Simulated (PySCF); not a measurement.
Gas-phase reaction: Al(CH3)2Cl + AlCl + 6 Cl ⇌ 2 AlH3 + 2 CCl4

Energies from PySCF, thermal terms from the rigid-rotor harmonic-oscillator model, ideal gas at 1 bar. † marks an energy on the PBE0/def2-TZVP geometry and frequencies; other levels use their own. MP2 and CCSD(T) freeze the core. 6-31G* has spherical d functions here. Open shells (unrestricted): Cl (multiplicity 2); the rest are closed-shell singlets. Spin-orbit splitting is ignored; it lowers the true energy and changes the entropy of Cl. B3LYP is the form with VWN-RPA correlation. Al(CH3)2Cl, AlH3: computed as isolated molecules; such fragments, hydroxides, amides, oligomers or adducts are transient or little studied in the gas. MP2 isn't extrapolated to the basis-set limit. CCSD(T) isn't extrapolated to the basis-set limit.

| level | ΔH°(298 K), kJ |
|---|---|
| B3LYP/def2-TZVP† | -271 |
| CCSD(T)/def2-SVP† | -201 |
| CCSD(T)/def2-TZVPP† | -296 |
| HF/6-31G* | ? |
| HF/def2-TZVP† | ? |
| M06-2X/def2-TZVP† | -329 |
| MP2/def2-TZVPP† | -400 |
| PBE/def2-SVP | ? |
| PBE0/def2-QZVP† | -358 |
| r2SCAN/def2-TZVP† | -386 |
| LDA/def2-TZVP† | ? |

### Question
Complete the blanks.

### Answer

- HF/6-31G*, ΔH°(298 K), kJ: 259
- HF/def2-TZVP†, ΔH°(298 K), kJ: 195
- PBE/def2-SVP, ΔH°(298 K), kJ: -444
- LDA/def2-TZVP†, ΔH°(298 K), kJ: -733
